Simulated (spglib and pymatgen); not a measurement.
Simulated powder pattern, Cu Kα, λ = 1.54184 Å (kinematic, ideal powder, no thermal factors, no anomalous dispersion; the 14 strongest lines at most, above 1 %, up to 2θ = 90°):

```tsv
2θ (°)	I/Imax (%)
24.79	58
27.25	79
27.54	67
27.72	55
28.87	100
29.56	65
29.83	49
31.55	36
31.91	84
34.63	30
34.80	66
35.77	30
37.46	39
42.50	36
```

### Question
Pick the candidate that matches the pattern.
(A) YReN3, Pnma (No. 62), a = 5.5956 Å, b = 7.6855 Å, c = 5.3829 Å, α = β = γ = 90.00°
(B) Ba(YTe2)2, Pnma (No. 62), a = 13.8036 Å, b = 4.4914 Å, c = 16.2963 Å, α = β = γ = 90.00°
(C) Y3Te3N, P2₁/c (No. 14), a = 8.1279 Å, b = 11.9811 Å, c = 8.6592 Å, α = γ = 90.00°, β = 108.65°
(D) Y5(NiTe)2, Cmcm (No. 63), a = 4.0186 Å, b = 15.1222 Å, c = 15.0352 Å, α = β = γ = 90.00°

### Answer
C, Y3Te3N, P2₁/c (No. 14), a = 8.1279 Å, b = 11.9811 Å, c = 8.6592 Å, α = γ = 90.00°, β = 108.65°

Other candidates: Y5(NiTe)2, DFT-relaxed, Materials Project mp-1207773; YReN3, DFT-relaxed, Materials Project mp-989647; Ba(YTe2)2, DFT-relaxed, Materials Project mp-17872.

Structure: Materials Project mp-1193658, relaxed with DFT. By spglib and pymatgen, symprec 0.01 Å.
